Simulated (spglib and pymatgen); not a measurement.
Ba(AlCl₄)₂ structure problem

```yaml
crystal:
  lattice:
    - [7.91203, 0.00000, 0.00000]
    - [0.00000, 7.17359, 0.00000]
    - [-2.43856, 0.00000, 12.36760]
  atoms:
    - { symbol: Ba, position: [0.50000, 0.85095, 0.25000] }
    - { symbol: Ba, position: [0.50000, 0.14905, 0.75000] }
    - { symbol: Al, position: [0.29818, 0.27417, 0.05779] }
    - { symbol: Al, position: [0.70182, 0.72583, 0.94221] }
    - { symbol: Al, position: [0.70182, 0.27417, 0.44221] }
    - { symbol: Al, position: [0.29818, 0.72583, 0.55779] }
    - { symbol: Cl, position: [0.56766, 0.79433, 0.60170] }
    - { symbol: Cl, position: [0.43234, 0.20567, 0.39830] }
    - { symbol: Cl, position: [0.43234, 0.79433, 0.89830] }
    - { symbol: Cl, position: [0.56766, 0.20567, 0.10170] }
    - { symbol: Cl, position: [0.21992, 0.28063, 0.88530] }
    - { symbol: Cl, position: [0.78008, 0.71937, 0.11470] }
    - { symbol: Cl, position: [0.78008, 0.28063, 0.61470] }
    - { symbol: Cl, position: [0.21992, 0.71937, 0.38530] }
    - { symbol: Cl, position: [0.16348, 0.06049, 0.12671] }
    - { symbol: Cl, position: [0.83652, 0.93951, 0.87329] }
    - { symbol: Cl, position: [0.83652, 0.06049, 0.37329] }
    - { symbol: Cl, position: [0.16348, 0.93951, 0.62671] }
    - { symbol: Cl, position: [0.24786, 0.54183, 0.12029] }
    - { symbol: Cl, position: [0.75214, 0.45817, 0.87971] }
    - { symbol: Cl, position: [0.75214, 0.54183, 0.37971] }
    - { symbol: Cl, position: [0.24786, 0.45817, 0.62029] }
```

Give it as an XYZ file.


```xyz
22
Lattice="7.9120 0.0000 0.0000 0.0000 7.1736 0.0000 -2.4386 0.0000 12.3676" Properties=species:S:1:pos:R:3 pbc="T T T"
Ba     3.3464     6.1044     3.0919
Ba     2.1271     1.0692     9.2757
Al     2.2183     1.9668     0.7147
Al     3.2552     5.2068    11.6529
Al     4.4745     1.9668     5.4691
Al     0.9990     5.2068     6.8985
Cl     3.0241     5.6982     7.4416
Cl     2.4494     1.4754     4.9260
Cl     1.2301     5.6982    11.1098
Cl     4.2433     1.4754     1.2578
Cl    -0.4188     2.0131    10.9490
Cl     5.8923     5.1605     1.4186
Cl     4.6730     2.0131     7.6024
Cl     0.8004     5.1605     4.7652
Cl     0.9845     0.4339     1.5671
Cl     4.4890     6.7397    10.8005
Cl     5.7083     0.4339     4.6167
Cl    -0.2348     6.7397     7.7509
Cl     1.6677     3.8869     1.4877
Cl     3.8057     3.2867    10.8799
Cl     5.0250     3.8869     4.6961
Cl     0.4485     3.2867     7.6715
```

Structure: Materials Project mp-30023, relaxed with DFT. Analysis: spglib and pymatgen, 0.01 Å.
